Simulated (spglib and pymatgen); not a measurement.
An unreduced description of a crystal follows.

```xyz
12
Lattice="-6.6644 -7.8049 2.7014 -2.1116 -0.0985 8.4034 5.8265 11.7271 -7.3335" Properties=species:S:1:pos:R:3 pbc="T T T"
Mg     1.2768     6.0029    -2.6057
Mg    -8.0090    -6.7688    10.5476
Mg    -3.1112     2.0512     2.9466
Mg    -0.7077     3.0465     1.3285
Mg    -4.0399    -0.8559     2.6792
Mg    -4.6768    -2.8663     9.1969
Mg    -4.9686    -3.7631     2.4117
Mg    -2.6922     0.0901     5.2627
Nd    -2.7837     0.6346    -0.3383
Nd    -6.7527    -5.2782     7.5301
Nd    -5.2961    -2.3465     5.6967
Nd    -1.3271     3.5664    -2.1717
```

Task: Determine the space group and list the independent atoms.

Result: Cubic, point group m-3m, Pearson symbol cF24, cubic Laves (MgCu2 type) structure; the primitive cell holds 6 atoms. Sites, in one of the equivalent choices of origin:

Space group Fd-3m, origin choice 1 (No. 227); a = b = c = 8.665 Å, α = β = γ = 90.00°

| atom | site | symmetry | x | y | z |
|---|---|---|---|---|---|
| Nd | 8b | -43m | 0.5000 | 0.5000 | 0.5000 |
| Mg | 16c | .-3m | 0.1250 | 0.1250 | 0.1250 |

Structure: Materials Project mp-2389, relaxed with DFT. Worked out with spglib and pymatgen to 0.01 Å.
